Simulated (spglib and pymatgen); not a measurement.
Space group Fmmm (No. 69); a = 8.6956 Å, b = 9.1975 Å, c = 14.9701 Å, α = β = γ = 90.00°

```json
[
 {"atom": "Li", "site": "8i", "symmetry": "mm2", "x": "0.0000", "y": "0.0000", "z": "0.3338"},
 {"atom": "Sr", "site": "8h", "symmetry": "m2m", "x": "0.0000", "y": "0.2420", "z": "0.0000"},
 {"atom": "Sr", "site": "8f", "symmetry": "222", "x": "0.2500", "y": "0.2500", "z": "0.2500"},
 {"atom": "Ge", "site": "16n", "symmetry": ".m.", "x": "0.2504", "y": "0.0000", "z": "0.0827"},
 {"atom": "Ge", "site": "8i", "symmetry": "mm2", "x": "0.0000", "y": "0.0000", "z": "0.1659"}
]
```

Question: Expand the sites to the full conventional cell.

Answer: 48 atoms, in fractional coordinates:

```json
[
 {"atom": "Li", "x": "0.0000", "y": "0.0000", "z": "0.3338"},
 {"atom": "Li", "x": "0.0000", "y": "0.0000", "z": "0.6662"},
 {"atom": "Li", "x": "0.0000", "y": "0.5000", "z": "0.1662"},
 {"atom": "Li", "x": "0.0000", "y": "0.5000", "z": "0.8338"},
 {"atom": "Li", "x": "0.5000", "y": "0.0000", "z": "0.1662"},
 {"atom": "Li", "x": "0.5000", "y": "0.0000", "z": "0.8338"},
 {"atom": "Li", "x": "0.5000", "y": "0.5000", "z": "0.3338"},
 {"atom": "Li", "x": "0.5000", "y": "0.5000", "z": "0.6662"},
 {"atom": "Sr", "x": "0.0000", "y": "0.2420", "z": "0.0000"},
 {"atom": "Sr", "x": "0.0000", "y": "0.2580", "z": "0.5000"},
 {"atom": "Sr", "x": "0.0000", "y": "0.7420", "z": "0.5000"},
 {"atom": "Sr", "x": "0.0000", "y": "0.7580", "z": "0.0000"},
 {"atom": "Sr", "x": "0.5000", "y": "0.2420", "z": "0.5000"},
 {"atom": "Sr", "x": "0.5000", "y": "0.2580", "z": "0.0000"},
 {"atom": "Sr", "x": "0.5000", "y": "0.7420", "z": "0.0000"},
 {"atom": "Sr", "x": "0.5000", "y": "0.7580", "z": "0.5000"},
 {"atom": "Sr", "x": "0.2500", "y": "0.2500", "z": "0.2500"},
 {"atom": "Sr", "x": "0.2500", "y": "0.2500", "z": "0.7500"},
 {"atom": "Sr", "x": "0.2500", "y": "0.7500", "z": "0.2500"},
 {"atom": "Sr", "x": "0.2500", "y": "0.7500", "z": "0.7500"},
 {"atom": "Sr", "x": "0.7500", "y": "0.2500", "z": "0.2500"},
 {"atom": "Sr", "x": "0.7500", "y": "0.2500", "z": "0.7500"},
 {"atom": "Sr", "x": "0.7500", "y": "0.7500", "z": "0.2500"},
 {"atom": "Sr", "x": "0.7500", "y": "0.7500", "z": "0.7500"},
 {"atom": "Ge", "x": "0.2496", "y": "0.0000", "z": "0.4173"},
 {"atom": "Ge", "x": "0.2496", "y": "0.0000", "z": "0.5827"},
 {"atom": "Ge", "x": "0.2496", "y": "0.5000", "z": "0.0827"},
 {"atom": "Ge", "x": "0.2496", "y": "0.5000", "z": "0.9173"},
 {"atom": "Ge", "x": "0.2504", "y": "0.0000", "z": "0.0827"},
 {"atom": "Ge", "x": "0.2504", "y": "0.0000", "z": "0.9173"},
 {"atom": "Ge", "x": "0.2504", "y": "0.5000", "z": "0.4173"},
 {"atom": "Ge", "x": "0.2504", "y": "0.5000", "z": "0.5827"},
 {"atom": "Ge", "x": "0.7496", "y": "0.0000", "z": "0.0827"},
 {"atom": "Ge", "x": "0.7496", "y": "0.0000", "z": "0.9173"},
 {"atom": "Ge", "x": "0.7496", "y": "0.5000", "z": "0.4173"},
 {"atom": "Ge", "x": "0.7496", "y": "0.5000", "z": "0.5827"},
 {"atom": "Ge", "x": "0.7504", "y": "0.0000", "z": "0.4173"},
 {"atom": "Ge", "x": "0.7504", "y": "0.0000", "z": "0.5827"},
 {"atom": "Ge", "x": "0.7504", "y": "0.5000", "z": "0.0827"},
 {"atom": "Ge", "x": "0.7504", "y": "0.5000", "z": "0.9173"},
 {"atom": "Ge", "x": "0.0000", "y": "0.0000", "z": "0.1659"},
 {"atom": "Ge", "x": "0.0000", "y": "0.0000", "z": "0.8341"},
 {"atom": "Ge", "x": "0.0000", "y": "0.5000", "z": "0.3341"},
 {"atom": "Ge", "x": "0.0000", "y": "0.5000", "z": "0.6659"},
 {"atom": "Ge", "x": "0.5000", "y": "0.0000", "z": "0.3341"},
 {"atom": "Ge", "x": "0.5000", "y": "0.0000", "z": "0.6659"},
 {"atom": "Ge", "x": "0.5000", "y": "0.5000", "z": "0.1659"},
 {"atom": "Ge", "x": "0.5000", "y": "0.5000", "z": "0.8341"}
]
```

Structure: Materials Project mp-1103453, relaxed with DFT. Analysis: spglib and pymatgen, 0.01 Å.
